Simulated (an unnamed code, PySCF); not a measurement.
The pair A = PH3 (SMILES P) (first 4 atoms), B = C2H6 (SMILES CC); geometry from B3LYP-D3(BJ)/def2-TZVP.
(charge 0, multiplicity 1):
```xyz
12

P      0.1324     0.2991     0.7238
H      0.4051    -0.0099    -0.6341
H      1.4402     0.7908     0.9653
H      0.4482    -1.0076     1.1750
C      0.6355     0.2411     4.4021
C     -0.7584    -0.3598     4.5579
H      1.1127     0.3961     5.3718
H      0.5952     1.2079     3.8965
H      1.2873    -0.4113     3.8173
H     -0.7188    -1.3316     5.0541
H     -1.2394    -0.5011     3.5883
H     -1.4044     0.2887     5.1528
```

Cores are frozen in the correlated methods. CBS(a, b) extrapolates the correlation energy as X⁻³ and adds the Hartree–Fock energy of set b. MP2 and its Hartree–Fock in aug-cc-pV(T+d)Z are density fitted.

Programs: unnamed code (Gaussian basis) for Hartree–Fock, density functionals and correlated methods; PySCF for the dispersion terms. Values without a source in brackets are computed.

The monomers are drawn apart, rigid, along the line of their centres of mass. Counterpoise-corrected interaction energies (kcal/mol):

| level | R = 5.283 Å | R = 6.768 Å |
|---|---|---|
| PBE-D3(BJ)/def2-TZVPPD | -0.3634 | -0.0652 |
| wB97M-V/def2-TZVPPD | -0.2667 | -0.0548 |
| MP2/CBS(aug-cc-pV(D+d)Z, aug-cc-pV(T+d)Z) + ΔCCSD(T)/aug-cc-pV(D+d)Z | -0.2706 | -0.0563 |

Problem. R is the distance of the centres of mass. Find the local exponent m of E ∝ R⁻ᵐ between the two points.

Solution. 
m = ln(E₁/E₂)/ln(R₂/R₁): PBE-D3(BJ)/def2-TZVPPD 6.9; wB97M-V/def2-TZVPPD 6.4; MP2/CBS(aug-cc-pV(D+d)Z, aug-cc-pV(T+d)Z) + ΔCCSD(T)/aug-cc-pV(D+d)Z 6.3. For scale, two fixed dipoles give m = 3, dipole and quadrupole 4, quadrupoles 5, and dispersion or dipole-induced dipole 6 at long range; at these distances several terms mix, and what is left of overlap and damping shifts m, so it need not match one of them.

The unnamed code is a quantum-chemistry and plane-wave program.
